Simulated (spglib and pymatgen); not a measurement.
**AlGa(PO4)2: a form to analyse**

An unreduced description of a crystal follows.

```
CELL_PARAMETERS angstrom
     -7.14419     1.40792    -4.77578
      0.08274     4.85591     1.38638
     -2.38255     1.84223    -6.40270
ATOMIC_POSITIONS crystal
  Al 0.90225 0.56709 0.49367
  Ga 0.51294 0.17778 0.38298
  O  0.11182 0.63174 0.09116
  O  0.86083 0.14143 0.96159
  O  0.57443 0.60345 0.74579
  O  0.93861 0.23927 0.53301
  O  0.96690 0.77666 0.62196
  O  0.44515 0.97959 0.66269
  O  0.47659 0.52567 0.49283
  O  0.31475 0.10999 0.36925
  P  0.01683 0.06819 0.62484
  P  0.40335 0.68167 0.74682
```

Task: What is the symmetry of this crystal? Give space group, standard cell and sites.

Result: Monoclinic, point group 2, Pearson symbol mS24; the primitive cell holds 12 atoms. Sites, in one of the equivalent choices of origin:

Space group C2 (No. 5); a = 7.1772 Å, b = 7.1079 Å, c = 7.0757 Å, α = 90.00°, β = 90.29°, γ = 90.00°

```tsv
atom	site	symmetry	x	y	z
Al	2b	2	0.5000	0.3081	0.5000
Ga	2a	2	0.0000	0.1974	0.0000
P	4c	1	0.3067	0.0003	0.2542
O	4c	1	0.1921	0.0417	0.0735
O	4c	1	0.3179	0.4539	0.5757
O	4c	1	0.4275	0.1710	0.3071
O	4c	1	0.0652	0.3304	0.7881
```

Coordinates from mp-1228948 of the Materials Project (computed, not measured). Analysis: spglib and pymatgen, 0.01 Å.
